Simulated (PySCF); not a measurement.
C₂H₁₀GeO₃Si, SMILES O[Si](O)(C[CH2][GeH3])O (GFN2-xTB optimised geometry):

```
17

Si    -0.798    -0.713     0.000
O      0.829    -0.713     0.000
O     -1.226    -1.526     1.356
O     -1.287     0.836     0.000
C     -1.556    -1.488    -1.556
C     -1.062    -0.823    -2.840
Ge    -1.850    -1.652    -4.444
H      1.287    -1.505     0.264
H     -2.141    -1.567     1.614
H     -0.733     1.505     0.394
H     -2.645    -1.415    -1.519
H     -1.325    -2.556    -1.592
H     -1.313     0.238    -2.817
H      0.026    -0.885    -2.894
H     -1.527    -3.114    -4.523
H     -3.345    -1.561    -4.437
H     -1.382    -1.036    -5.728
```

Method: PBE0/def2-SVP run with PySCF.

**Question.** What are the frontier orbital energies and the dipole moment?

**Answer.** HOMO-2 -9.04 eV, HOMO-1 -8.86 eV, HOMO -7.54 eV, LUMO 1.10 eV, LUMO+1 1.52 eV; dipole moment 1.55 D.

Meta-Löwdin charges at PBE0/def2-SVP: Si1 1.40, O2 -0.72, O3 -0.72, O4 -0.72, C5 -0.45, C6 -0.35, Ge7 0.35, H8 0.34, H9 0.33, H10 0.34, H11 0.11, H12 0.10, H13 0.11, H14 0.10, H15 -0.07, H16 -0.07, H17 -0.07.
